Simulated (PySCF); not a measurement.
Al(Cl)(H)(SH) (AlClH₂S), SMILES [AlH]([Cl])[SH]. Geometry optimised at PBE0-D3(BJ)/def2-TZVP. Other conformers were not sampled.

Give the equilibrium geometry at PBE0-D3(BJ)/def2-TZVP (PySCF confirms it by a frequency run) as Cartesian coordinates in Å, and its point group. (The exact figures need the calculation; the answer reports its results.)

Several could match; the one computed here: point group Cs.
```xyz
5

Al    -0.7635    -0.0330     0.0000
Cl     0.3611    -1.7994     0.0000
H     -2.3309    -0.0857     0.0000
S      0.2888     1.8646     0.0000
H      1.4958     1.2715     0.0000
```
Charge 0, spin multiplicity 1.
